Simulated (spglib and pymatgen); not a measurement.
Ho(CoGe)$_{6}$: a form to analyse

This cell was written in a non-standard basis with a shifted origin.

```xyz
13
Lattice="3.1227 -2.8810 8.3480 -2.9293 -2.8812 -2.9963 5.2563 -5.9836 4.9303" Properties=species:S:1:pos:R:3 pbc="T T T"
Co     6.3317    -8.0528    10.0968
Co     2.1422    -3.6205     3.4576
Co     2.2387    -6.4951     6.1275
Co     3.7033    -5.0545     7.6256
Co     3.3055    -8.0464     4.4186
Co     0.6776    -5.0611     1.9595
Ge     2.0578    -6.0551     3.7236
Ge     4.7520    -6.0649     5.4143
Ge     5.0838    -6.0550     9.3957
Ge    -0.7029    -4.0606     0.1894
Ge     4.8852   -10.0343     9.1011
Ge     2.3231    -4.0605     5.8616
Ho     4.8186    -8.0496     7.2577
```

Task: What is the symmetry of this crystal? Give space group, standard cell and sites.

Result: Hexagonal, point group 6/mmm, Pearson symbol hP13; the primitive cell holds 13 atoms. Sites, in one of the equivalent choices of origin:

Space group P6/mmm (No. 191); a = b = 5.0852 Å, c = 7.8665 Å, α = β = 90.00°, γ = 120.00°

| atom | site | symmetry | x | y | z |
|---|---|---|---|---|---|
| Ho | 1a | 6/mmm | 0.0000 | 0.0000 | 0.0000 |
| Co | 6i | 2mm | 0.5000 | 0.5000 | 0.2506 |
| Ge | 2c | -6m2 | 0.3333 | 0.6667 | 0.0000 |
| Ge | 2d | -6m2 | 0.3333 | 0.6667 | 0.5000 |
| Ge | 2e | 6mm | 0.0000 | 0.0000 | 0.3444 |

Coordinates from mp-1104175 of the Materials Project (computed, not measured). (spglib and pymatgen; tolerance 0.01 Å.)
